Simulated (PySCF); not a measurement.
Gas-phase reaction: 2 C3H4 (propyne) + 5 H2 = 6 CH3

Computed with PySCF (xtb for GFN2) and rigid-rotor harmonic-oscillator thermochemistry at 1 bar. 'Table' is the NASA 1993 thermochemical table (part measured, part estimated). † marks an energy on the PBE0/def2-TZVP geometry and frequencies; other levels use their own. 6-31G* has spherical d functions here. Open shells (unrestricted): CH3 (multiplicity 2); the rest are closed-shell singlets. GFN2 has no spin-polarisation term. B3LYP is the form with VWN-RPA correlation.

Levels: a) BLYP/def2-TZVP†; b) HF/def2-TZVP†; c) B3LYP/6-31G*; d) PBE0/def2-QZVP†; e) GFN2-xTB.

Task: Order the levels by the distance of their ΔH°(298 K) from the table for this reaction, closest first.

Result: a (-16 kJ), c (-70 kJ), d (-108 kJ), e (+334 kJ), b (-427 kJ)

The table gives 512 kJ. The order holds for this reaction alone, and for the 1993 entries, some of which have been revised since.
